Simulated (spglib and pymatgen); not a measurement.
Li15Ge4 structure problem

An unreduced description of a crystal follows.

```cif
data_Ge8Li30
_chemical_formula_sum 'Ge8 Li30'
_space_group_name_H-M_alt 'P 1'
_space_group_IT_number 1
_cell_length_a 9.17463
_cell_length_b 14.98211
_cell_length_c 14.98210
_cell_angle_alpha 120.000
_cell_angle_beta 35.264
_cell_angle_gamma 90.000
loop_
_space_group_symop_operation_xyz
  'x, y, z'
loop_
_atom_site_label
_atom_site_type_symbol
_atom_site_fract_x
_atom_site_fract_y
_atom_site_fract_z
_atom_site_occupancy
Ge1 Ge 0.84770 0.23809 0.15963 1
Ge2 Ge 0.18794 0.56797 0.40445 1
Ge3 Ge 0.84770 0.15303 0.65963 1
Ge4 Ge 0.34770 0.73809 0.65963 1
Ge5 Ge 0.34770 0.65303 0.07457 1
Ge6 Ge 0.84770 0.65303 0.07457 1
Ge7 Ge 0.34770 0.15303 0.15963 1
Ge8 Ge 0.68794 0.06797 0.40445 1
Li1 Li 0.55816 0.96315 0.10937 1
Li2 Li 0.91736 0.03791 0.92977 1
Li3 Li 0.79864 0.06759 0.17901 1
Li4 Li 0.41736 0.81323 0.20509 1
Li5 Li 0.68276 0.02803 0.57457 1
Li6 Li 0.79864 0.84291 0.29413 1
Li7 Li 0.18276 0.52803 0.19957 1
Li8 Li 0.91736 0.31323 0.61965 1
Li9 Li 0.41736 0.12335 0.92977 1
Li10 Li 0.95688 0.23847 0.93533 1
Li11 Li 0.05816 0.37771 0.10937 1
Li12 Li 0.29864 0.56759 0.51881 1
Li13 Li 0.79864 0.18271 0.51881 1
Li14 Li 0.41736 0.53791 0.61965 1
Li15 Li 0.29864 0.68271 0.29413 1
Li16 Li 0.95688 0.42835 0.96501 1
Li17 Li 0.68276 0.27803 0.44957 1
Li18 Li 0.05816 0.99283 0.63905 1
Li19 Li 0.45688 0.92835 0.93533 1
Li20 Li 0.45688 0.76815 0.96501 1
Li21 Li 0.18276 0.40303 0.44957 1
Li22 Li 0.95688 0.26815 0.77513 1
Li23 Li 0.55816 0.49283 0.72449 1
Li24 Li 0.68276 0.90303 0.19957 1
Li25 Li 0.91736 0.62335 0.20509 1
Li26 Li 0.55816 0.87771 0.63905 1
Li27 Li 0.29864 0.34291 0.17901 1
Li28 Li 0.05816 0.46315 0.72449 1
Li29 Li 0.45688 0.73847 0.77513 1
Li30 Li 0.18276 0.77803 0.57457 1
```

Problem. Determine the space group and list the independent atoms.

Solution. Cubic, point group -43m, Pearson symbol cI76; the primitive cell holds 38 atoms. Sites, in one of the equivalent choices of origin:

Space group I-43d (No. 220); a = b = c = 10.594 Å, α = β = γ = 90.00°

| atom | site | symmetry | x | y | z |
|---|---|---|---|---|---|
| Li | 48e | 1 | 0.0975 | 0.1272 | 0.2874 |
| Li | 12b | -4.. | 0.1250 | 0.5000 | 0.2500 |
| Ge | 16c | .3. | 0.0425 | 0.0425 | 0.0425 |

Structure: Materials Project mp-1777, relaxed with DFT. (spglib and pymatgen; tolerance 0.01 Å.)
